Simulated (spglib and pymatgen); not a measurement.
Li$_{14}$P$_{2}$(N$_{2}$O)$_{3}$ in P-3

Space group P-3 (No. 147); a = b = 5.6986 Å, c = 8.0720 Å, α = β = 90.00°, γ = 120.00°

```tsv
atom	site	symmetry	x	y	z
Li	6g	1	0.3784	0.0827	0.0910
Li	6g	1	0.0429	0.3527	0.5892
Li	2c	3..	0.0000	0.0000	0.2497
P	2d	3..	0.3333	0.6667	0.2259
N	6g	1	0.3056	0.3768	0.1742
O	2d	3..	0.3333	0.6667	0.4463
O	1b	-3..	0.0000	0.0000	0.5000
```

In the conventional cell, repeated periodically, the Li atom at (0.0000, 0.0000, 0.2497) of the first cell is replaced by Sc; no atom relaxes.

Q: What space group results, and how do the sites split?

A: Trigonal, point group 3 (order 3, from 6), Pearson symbol hP25. Geometry alone; nothing is said of energy. Sites in one of the equivalent settings:

Space group P3 (No. 143); a = 5.699 Å, b = 5.699 Å, c = 8.072 Å, α = 90.00°, β = 90.00°, γ = 120.00°

| atom | site | symmetry | x | y | z |
|---|---|---|---|---|---|
| Li | 3d | 1 | 0.3784 | 0.0827 | 0.0910 |
| Li | 3d | 1 | 0.2957 | 0.3784 | 0.9090 |
| Li | 3d | 1 | 0.0429 | 0.3527 | 0.5892 |
| Li | 3d | 1 | 0.3527 | 0.3099 | 0.4108 |
| Sc | 1a | 3.. | 0.0000 | 0.0000 | 0.2497 |
| Li | 1a | 3.. | 0.0000 | 0.0000 | 0.7503 |
| P | 1c | 3.. | 0.6667 | 0.3333 | 0.7741 |
| P | 1b | 3.. | 0.3333 | 0.6667 | 0.2259 |
| N | 3d | 1 | 0.3768 | 0.0713 | 0.8258 |
| N | 3d | 1 | 0.3056 | 0.3768 | 0.1742 |
| O | 1c | 3.. | 0.6667 | 0.3333 | 0.5537 |
| O | 1b | 3.. | 0.3333 | 0.6667 | 0.4463 |
| O | 1a | 3.. | 0.0000 | 0.0000 | 0.5000 |

The structure is the DFT-relaxed one (GGA, GGA+U or r2SCAN) of Materials Project entry mp-1020011. Analysis: spglib and pymatgen, 0.01 Å.
